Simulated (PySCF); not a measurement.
Gas-phase reaction: 5 C2H6 = C4H6 (butadiene) + 6 CH4

Method: PySCF energies (xtb for GFN2) plus ideal-gas RRHO corrections (1 bar). Table values come from the NASA 1993 polynomials. † marks an energy on the PBE0/def2-TZVP geometry and frequencies; other levels use their own. CCSD(T) freezes the core. 6-31G* has spherical d functions here. All species are closed-shell singlets. B3LYP is the form with VWN-RPA correlation. CCSD(T) isn't extrapolated to the basis-set limit.

```json
[
 {"level": "table", "ΔH°(298 K), kJ": "81.7"},
 {"level": "B3LYP/6-31G*", "ΔH°(298 K), kJ": "(withheld)"},
 {"level": "CCSD(T)/def2-TZVPP†", "ΔH°(298 K), kJ": "88.8"},
 {"level": "GFN2-xTB", "ΔH°(298 K), kJ": "(withheld)"},
 {"level": "M06-2X/def2-TZVP†", "ΔH°(298 K), kJ": "101.7"},
 {"level": "ωB97X-V/def2-TZVP†", "ΔH°(298 K), kJ": "(withheld)"}
]
```

**Question.** What belongs in the gaps?

**Answer.** 
- B3LYP/6-31G*, ΔH°(298 K), kJ: 98.0
- GFN2-xTB, ΔH°(298 K), kJ: 170.5
- ωB97X-V/def2-TZVP†, ΔH°(298 K), kJ: 120.7
